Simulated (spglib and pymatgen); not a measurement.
Film: Cs2PdCl4, P4/mmm (No. 123), a = b = 7.5092 Å, c = 4.6735 Å, α = β = γ = 90.00°.

Substrate: Si, Fd-3m, origin choice 1 (No. 227), a = b = c = 5.4437 Å, α = β = γ = 90.00°; face (110).

Task: Find a small coincidence cell for low-index faces of Cs2PdCl4 on Si (110), and its misfit.

Result: Several could match; the one computed here: lattice matching after Zur and McGill, cells up to 250 Å², about 3 % in length and 1 % in angle, strain as put on the film; geometry alone, chemistry at the interface ignored.

```csv
film face,film meshes,substrate meshes,area (Å²),side 1 (Å),side 2 (Å),angle (°),strain 1 (%),strain 2 (%)
(001),none,–,–,–,–,–,–,–
(100),6,10,209.5,7.70,27.22,90.0,+2.5,-2.9
(110),4,10,209.5,10.89,19.25,90.0,+2.5,+3.0
(101),3,10,209.5,7.70,27.22,90.0,+2.5,+2.6
```

Si: Structure: Materials Project mp-149, relaxed with DFT.

Coordinates from mp-1078085 of the Materials Project (computed, not measured). By spglib and pymatgen, symprec 0.01 Å.
